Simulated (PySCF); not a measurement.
Gas-phase reaction: 3 SiH₄ + C₆H₆ = 3 CH₃SiH + C₃H₆ (cyclic)

Energies from PySCF (xtb for GFN2), thermal terms from the rigid-rotor harmonic-oscillator model, ideal gas at 1 bar. † marks an energy on the PBE0/def2-TZVP geometry and frequencies; other levels use their own. 6-31G* has spherical d functions here. All species are closed-shell singlets. B3LYP is the form with VWN-RPA correlation. CH₃SiH: computed as isolated molecules; such fragments, hydroxides, amides, oligomers or adducts are transient or little studied in the gas.

```json
[
 {"level": "B3LYP/def2-TZVP†", "ΔH°(298 K), kJ": "520"},
 {"level": "GFN2-xTB", "ΔH°(298 K), kJ": "[?]"},
 {"level": "HF/6-31G*", "ΔH°(298 K), kJ": "513"},
 {"level": "PBE/def2-TZVP†", "ΔH°(298 K), kJ": "497"},
 {"level": "r2SCAN/def2-TZVP†", "ΔH°(298 K), kJ": "[?]"}
]
```

Problem. What belongs in the gaps?

Solution. 
- GFN2-xTB, ΔH°(298 K), kJ: 653
- r2SCAN/def2-TZVP†, ΔH°(298 K), kJ: 549
